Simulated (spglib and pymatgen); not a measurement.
A powder of Tm$_{5}$Zr$_{3}$(Ni$_{4}$As$_{3}$)$_{4}$ is hexagonal.

Simulated powder pattern, Fe Kα, λ = 1.93735 Å (kinematic, ideal powder, no thermal factors, no anomalous dispersion; the 18 strongest lines at most, above 1 %, up to 2θ = 90°):

```tsv
2θ (°)	I/Imax (%)
36.97	13
39.87	10
42.56	28
45.07	6.5
46.36	100
47.52	23
47.57	54
52.16	8.7
56.56	9.6
58.62	11
59.81	33
60.71	6.5
62.73	11
63.68	33
72.32	17
79.74	11
82.32	7.5
88.65	7.7
```

### Question
Assign Miller indices and find the cell.

### Answer
Centring P, a = b = 12.7213 Å, c = 3.8859 Å, α = β = 90.00°, γ = 120.00°. Lines: 36.97° (3 1 -4 0), 39.87° (2 1 -3 1), 42.56° (3 0 -3 1), 45.07° (3 2 -5 0), 46.36° (2 2 -4 1), 47.52° (4 1 -5 0), 47.57° (3 1 -4 1), 52.16° (5 0 -5 0), 56.56° (4 1 -5 1), 58.62° (5 1 -6 0), 59.81° (0002), 60.71° (5 0 -5 1), 62.73° (3 3 -6 1), 63.68° (6 0 -6 0), 72.32° (4 3 -7 1), 79.74° (4 1 -5 2), 82.32° (4 4 -8 1), 88.65° (5 1 -6 2). The structure behind the pattern has space group P-62m (No. 189); the lines alone need not fix it.

Coordinates from mp-1195749 of the Materials Project (computed, not measured). (spglib and pymatgen; tolerance 0.01 Å.)
